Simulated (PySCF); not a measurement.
Gas-phase reaction: GaCl₃ + Ga₂O = 3 GaCl + O

Energies from PySCF, thermal terms from the rigid-rotor harmonic-oscillator model, ideal gas at 1 bar. † marks an energy on the PBE0/def2-TZVP geometry and frequencies. MP2 and CCSD(T) freeze the core. Open shells (unrestricted): O (multiplicity 3, electronic degeneracy 9); the rest are closed-shell singlets. Spin-orbit splitting is ignored; it lowers the true energy and changes the entropy of O. B3LYP is the form with VWN-RPA correlation. Ga: all electrons, no relativistic terms. MP2 isn't extrapolated to the basis-set limit; its ΔH°(298 K) is 632.6 kJ in def2-SVP and 645.5 kJ in def2-TZVPP. CCSD(T) isn't extrapolated to the basis-set limit; its ΔH°(298 K) is 568.1 kJ in def2-SVP and 582.6 kJ in def2-TZVPP. The harmonic model lacks anharmonicity and excited electronic states, which grow with temperature; levels with a mode under 35 cm⁻¹ are left out. Soft modes under 120 cm⁻¹ make the harmonic entropy rough for Ga₂O.

ΔH° and ΔS° at 298 K: B3LYP/def2-TZVP† 528 kJ, 269 J/K; CCSD(T)/def2-SVP† 568 kJ, 269 J/K; HF/def2-TZVP† 343 kJ, 269 J/K; MP2/def2-SVP† 633 kJ, 269 J/K; MP2/def2-TZVPP† 646 kJ, 269 J/K; PBE/def2-TZVP† 578 kJ, 269 J/K.

### Question
With the heat capacities included, give log10 K (1 bar) at 800, 1000, 1600, 2000, 2500 K from B3LYP/def2-TZVP†, CCSD(T)/def2-SVP†, HF/def2-TZVP†, MP2/def2-SVP†, MP2/def2-TZVPP†, PBE/def2-TZVP†.

### Answer
```tsv
T (K)	B3LYP/def2-TZVP†	CCSD(T)/def2-SVP†	HF/def2-TZVP†	MP2/def2-SVP†	MP2/def2-TZVPP†	PBE/def2-TZVP†
800	-20.5	-23.1	-8.4	-27.3	-28.2	-23.8
1000	-13.7	-15.8	-4.0	-19.1	-19.8	-16.3
1600	-3.5	-4.8	2.5	-6.9	-7.4	-5.1
2000	-0.2	-1.2	4.7	-2.9	-3.2	-1.5
2500	2.5	1.6	6.4	0.3	0.0	1.4
```
